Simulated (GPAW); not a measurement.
Band structure of YSI (P1, 3 atoms in the cell).

```yaml
crystal:
  lattice:
    - [4.54373, 0.00000, 0.00000]
    - [-2.27187, 3.93499, 0.00000]
    - [0.00000, 0.00000, 5.14258]
  atoms:
    - { symbol: Y, position: [0.00478, 0.00802, 0.01094] }
    - { symbol: S, position: [0.33640, 0.66848, 0.99976] }
    - { symbol: I, position: [0.65882, 0.32350, 0.48929] }
```

Computed with PBEsol, GPAW PAW datasets PBEsol (made by gpaw-setup) (plane waves; GPAW).

Settings: mode = pw; ecut = 550 eV; xc = PBEsol; kpts = 4 4 4; mesh shift (steps) = 0 0 0; occupations.name = fermi-dirac; occupations.width = 0.02 eV; nbands = -6; convergence.density = 1e-05 e/electron; convergence.energy = 1e-05 eV/electron; convergence.bands = -4; symmetry.symmorphic = false; symmetry.tolerance = 0.0005; maxiter = 150.

The starting cell comes from a database of computed structures (which also holds hypothetical and non-ambient phases and stackings), without a prior relaxation at this level. Its atoms were displaced at random from the sites of space group no. 187. Spin-orbit coupling is off.

### Question
Predict the gap along the standard path and the places of the band edges.

### Answer
The gap along the path is 1.00 eV, from Γ to K; the smallest direct gap on it is 1.22 eV.

Levels in eV from the top of the valence band on the SCF mesh, bands 9 to 16:
```csv
point,9,10,11,12,13,14,15,16
Γ,-3.45,-1.32,-1.20,0.00,1.22,2.32,2.35,2.70
M,-2.93,-2.76,-1.42,-1.32,1.72,1.87,2.43,3.41
K,-2.59,-2.32,-2.20,-2.07,1.00,3.08,3.20,3.67
A,-2.93,-1.74,-1.71,-1.62,2.17,2.32,2.54,4.43
L,-2.41,-2.24,-1.51,-1.04,2.25,2.86,2.93,3.04
H,-3.38,-2.89,-1.13,-0.22,1.93,2.36,2.57,3.52
```
